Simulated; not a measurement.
We look at the formation energy of the neutral N_i in TiN (rock salt, Fm-3m). Reaction: 32 TiN (rock salt) + 1/2 N2 (gas) → cell A.

Cell A: a supercell of 64 sites of TiN (rock salt, Fm-3m) with N off the lattice sites (1 N at 1.33 Å); partly filled levels (a metallic host or states in the gap) with PBE; an odd number of electrons; spin state with PBE: no moments, k-point mesh 3×3×3.
```
CELL_PARAMETERS angstrom
      8.49406     0.00000     0.00000
      0.00000     8.49406     0.00000
      0.00000     0.00000     8.49406
ATOMIC_POSITIONS crystal
  Ti 0.99898 0.99965 0.99965
  N  0.25000 0.00000 0.00000
  Ti 0.99838 0.24838 0.24838
  N  0.24872 0.24388 0.24388
  Ti 0.24965 0.99854 0.24655
  N  0.99886 0.99891 0.24886
  Ti 0.24965 0.24655 0.99854
  N  0.99886 0.24886 0.99891
  Ti 0.99655 0.99854 0.49964
  N  0.25000 0.00000 0.50000
  Ti 0.00028 0.25028 0.74799
  N  0.25000 0.25233 0.74767
  Ti 0.25037 0.00146 0.75345
  N  0.99944 0.00000 0.75056
  Ti 0.24891 0.23299 0.49891
  N  0.99388 0.24388 0.49872
  Ti 0.99655 0.49964 0.99854
  N  0.25000 0.50000 0.00000
  Ti 0.00028 0.74799 0.25028
  N  0.25000 0.74767 0.25233
  Ti 0.24891 0.49891 0.23299
  N  0.99388 0.49872 0.24388
  Ti 0.25037 0.75345 0.00146
  N  0.99944 0.75056 0.00000
  Ti 0.98299 0.49891 0.49891
  Ti 0.00202 0.74972 0.74972
  N  0.25128 0.75612 0.75612
  Ti 0.25110 0.50110 0.76700
  N  0.00233 0.50000 0.74767
  Ti 0.25110 0.76700 0.50110
  N  0.00233 0.74767 0.50000
  Ti 0.50102 0.00035 0.00035
  N  0.75000 0.00000 0.00000
  Ti 0.49799 0.25028 0.25028
  N  0.74891 0.24886 0.24886
  Ti 0.74965 0.99965 0.24898
  N  0.50056 0.00000 0.24944
  Ti 0.74965 0.24898 0.99965
  N  0.50056 0.24944 0.00000
  Ti 0.50345 0.00146 0.50036
  N  0.75000 0.00000 0.50000
  Ti 0.49972 0.25201 0.74972
  N  0.75000 0.24944 0.75056
  Ti 0.75035 0.00035 0.75102
  N  0.50114 0.00109 0.75114
  Ti 0.74854 0.24655 0.49964
  N  0.49767 0.25233 0.50000
  Ti 0.50345 0.50036 0.00146
  N  0.75000 0.50000 0.00000
  Ti 0.49972 0.74972 0.25201
  N  0.75000 0.75056 0.24944
  Ti 0.74854 0.49964 0.24655
  N  0.49767 0.50000 0.25233
  Ti 0.75035 0.75102 0.00035
  N  0.50114 0.75114 0.00109
  Ti 0.51700 0.50110 0.50110
  N  0.75000 0.50000 0.50000
  Ti 0.50162 0.75162 0.75162
  N  0.75109 0.75114 0.75114
  Ti 0.75146 0.50036 0.75345
  N  0.50612 0.50128 0.75612
  Ti 0.75146 0.75345 0.50036
  N  0.50612 0.75612 0.50128
  N  0.29526 0.54526 0.54526
  N  0.20474 0.45474 0.45474
```

Reference: TiN (rock salt, Fm-3m), 64 atoms in the cell, a perfect crystal on lattice vectors that match the other cells'; metallic (partly filled levels) with PBE; spin state with PBE: run without spin, k-point mesh 3×3×3 on the run's own vectors.

Reference: an isolated N2 molecule (singlet) in a box of 11 × 11 × 13 Å.

Computed with an electronic-structure code (plane waves, PAW), the program's default PAW set, cutoff 420 eV, 500 eV for r2SCAN. The structures are at rest with PBE, within the held lattices; other levels are single points on them. Neutral cells; Fermi-Dirac smearing of at most 0.05 eV in the solids, energies taken to zero width. The lattices are those relaxed with PBE, so at other levels the solids can be strained, which adds to the spread. Larger cells are relaxed from a start prepared with the learned potential CHGNet, on a coarser mesh till forces fall under 0.03 eV/Å, which some starts already meet. A dispersion term (D3(BJ), or D4 for r2SCAN) was computed beside these levels and is taken off wherever the name lacks it. Nuclei at rest; no vibrational terms. No structure search was made; lower ones may exist. No correction for cell size. Mesh and cell size may move defect energies by 0.1 eV or more. The value holds for the reservoirs listed; other chemical potentials shift it. Cell A has symmetry R-3m and got no random move, so less symmetric positions, which may lie lower, weren't tried.

### Question
What is the computed value (PBE)?

### Answer
4.45 eV, for 32 TiN (rock salt) + 1/2 N2 (gas) → cell A.

### Question
How does the value move with the functional?

### Answer
```csv
Level,value (eV),less PBE
r2SCAN,4.22,-0.23
```

The levels span 0.23 eV, from r2SCAN (4.22) to PBE (4.45).

The program is a code for electronic structure.
